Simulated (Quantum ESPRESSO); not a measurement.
A self-consistent single point of Bi (R-3m, 2 atoms in the cell) with Quantum ESPRESSO

Method of the run: PBEsol, PseudoDojo standard norm-conserving (PBESOL) pseudopotentials (plane waves; Quantum ESPRESSO 7.5).

This input was run:

```fortran
&control
   calculation = 'scf'
   prefix = 'Bi'
   outdir = './out'
   pseudo_dir = './'
   tprnfor = .true.
   tstress = .true.
/
&system
   ibrav = 0
   nat = 2
   ntyp = 1
   ecutwfc = 70
   occupations = 'smearing'
   smearing = 'gaussian'
   degauss = 0.0073499
/
&electrons
   conv_thr = 1.0d-9
/
ATOMIC_SPECIES
Bi   208.9804  Bi.upf
ATOMIC_POSITIONS angstrom
Bi    2.620514547    0.000000000    0.870650506
Bi    8.578265568    0.000000000    2.850078151
K_POINTS automatic
5 5 5  0 0 0
CELL_PARAMETERS bohr
   7.832896170    -4.277630992    -0.000000334
   7.832896170     4.277630992    -0.000000334
   5.496835005     0.000000000     7.031158812
```

The program printed (abridged):

```
     Message from routine setup:
     using ibrav=0 with symmetry is DISCOURAGED, use correct ibrav instead
     G-vector sticks info
     --------------------
     sticks:   dense  smooth     PW     G-vecs:    dense   smooth      PW
     Sum        1487    1487    435                37287    37287    5913

     bravais-lattice index     =            0
     lattice parameter (alat)  =       8.9248  a.u.
     unit-cell volume          =     471.1754 (a.u.)^3
     number of atoms/cell      =            2
     number of atomic types    =            1
     number of electrons       =        30.00
     number of Kohn-Sham states=           19
     kinetic-energy cutoff     =      70.0000  Ry
     charge density cutoff     =     280.0000  Ry
     scf convergence threshold =      1.0E-09
     mixing beta               =       0.7000
     number of iterations used =            8  plain     mixing
     Exchange-correlation= PBESOL
                           (   1   4  10   8   0   0   0)

     crystal axes: (cart. coord. in units of alat)
               a(1) = (   0.877653  -0.479296  -0.000000 )
               a(2) = (   0.877653   0.479296  -0.000000 )
               a(3) = (   0.615904   0.000000   0.787821 )

     reciprocal axes: (cart. coord. in units 2 pi/alat)
               b(1) = (  0.569701 -1.043196 -0.445382 )
               b(2) = (  0.569701  1.043196 -0.445382 )
               b(3) = (  0.000000  0.000000  1.269324 )

     ./Bi.upf
     Pseudo is Norm-conserving + core correction, Zval = 15.0
     Using radial grid of 1474 points,  8 beta functions with:

     atomic species   valence    mass     pseudopotential
     Bi               15.00   208.98040     Bi( 1.00)

      4 Sym. Ops., with inversion, found

   Cartesian axes

     site n.     atom                  positions (alat units)
         1        Bi     tau(   1) = (   0.5548633   0.0000000   0.1843501  )
         2        Bi     tau(   2) = (   1.8163475   0.0000000   0.6034708  )

     number of k points=    39  Gaussian smearing, width (Ry)=  0.0073
                       cart. coord. in units 2pi/alat
        k(    1) = (   0.0000000   0.0000000   0.0000000), wk =   0.0160000
        k(    2) = (   0.0000000   0.0000000   0.2538648), wk =   0.0320000
        k(    3) = (   0.0000000   0.0000000   0.5077296), wk =   0.0320000
   [... 36 lines left out ...]

     Dense  grid:    37287 G-vectors     FFT dimensions: (  48,  48,  48)

     Initial potential from superposition of free atoms

     starting charge      29.9985, renormalised to      30.0000

     Self-consistent Calculation

     iteration #  1     ecut=    70.00 Ry     beta= 0.70
     Davidson diagonalization with overlap
     ethr =  1.00E-02,  avg # of iterations =  4.4

     Threshold (ethr) on eigenvalues was too large:
     Diagonalizing with lowered threshold

     Davidson diagonalization with overlap
     ethr =  1.91E-05,  avg # of iterations =  5.9

     total energy              =    -326.72452331 Ry
     estimated scf accuracy    <       0.00576516 Ry

     iteration #  2     ecut=    70.00 Ry     beta= 0.70
     Davidson diagonalization with overlap
     ethr =  1.92E-05,  avg # of iterations =  1.1

     total energy              =    -326.72499533 Ry
     estimated scf accuracy    <       0.00033031 Ry

     iteration #  3     ecut=    70.00 Ry     beta= 0.70
     Davidson diagonalization with overlap
     ethr =  1.10E-06,  avg # of iterations =  3.0

     total energy              =    -326.72503746 Ry
     estimated scf accuracy    <       0.00001110 Ry

   [... 3 blocks of this kind left out ...]

     iteration #  7     ecut=    70.00 Ry     beta= 0.70
     Davidson diagonalization with overlap
     ethr =  1.03E-11,  avg # of iterations =  3.0

     total energy              =    -326.72504029 Ry
     estimated scf accuracy    <          1.9E-09 Ry

     iteration #  8     ecut=    70.00 Ry     beta= 0.70
     Davidson diagonalization with overlap
     ethr =  6.18E-12,  avg # of iterations =  2.0

     End of self-consistent calculation

          k = 0.0000 0.0000 0.0000 (  4669 PWs)   bands (ev):

   -13.0868 -13.0868 -12.9302 -12.9302 -12.9164 -12.7426 -12.7274 -12.7274
   -12.6016 -12.6016  -3.3447   2.3637   8.3226   8.6006   8.6006  12.3348
    12.8033  12.8033  15.4304

          k = 0.0000 0.0000 0.2539 (  4651 PWs)   bands (ev):

   -13.0585 -13.0496 -12.9185 -12.9080 -12.8959 -12.7624 -12.7466 -12.7387
   -12.6422 -12.6314  -2.9678   1.5424   8.4113   8.5815   8.6877  11.3597
    11.8463  12.0201  14.8276

   [... 37 blocks of this kind left out ...]

     the Fermi energy is     9.8023 ev

!    total energy              =    -326.72504029 Ry
     estimated scf accuracy    <          2.2E-11 Ry
     smearing contrib. (-TS)   =      -0.00005054 Ry
     internal energy E=F+TS    =    -326.72498974 Ry

     The total energy is F=E-TS. E is the sum of the following terms:
     one-electron contribution =    -106.55472950 Ry
     hartree contribution      =      70.34630453 Ry
     xc contribution           =     -84.88572581 Ry
     ewald contribution        =    -205.63083896 Ry

     convergence has been achieved in   8 iterations

     Forces acting on atoms (cartesian axes, Ry/au):

     atom    1 type  1   force =     0.00113969    0.00000000    0.00037869
     atom    2 type  1   force =    -0.00113969    0.00000000   -0.00037869

     Total force =     0.001698     Total SCF correction =     0.000031

          total   stress  (Ry/bohr**3)                   (kbar)     P=       -3.41
  -0.00005088   0.00000000  -0.00001463           -7.48        0.00       -2.15
  -0.00000000  -0.00000685   0.00000000           -0.00       -1.01        0.00
  -0.00001463   0.00000000  -0.00001171           -2.15        0.00       -1.72

   JOB DONE.
```

The run converged in 8 iterations.

The starting cell has typed, rounded lattice constants, without a prior relaxation at this level. Its lattice was rescaled by up to half a per cent.

Cost on one core of a shared machine: roughly 50 s.
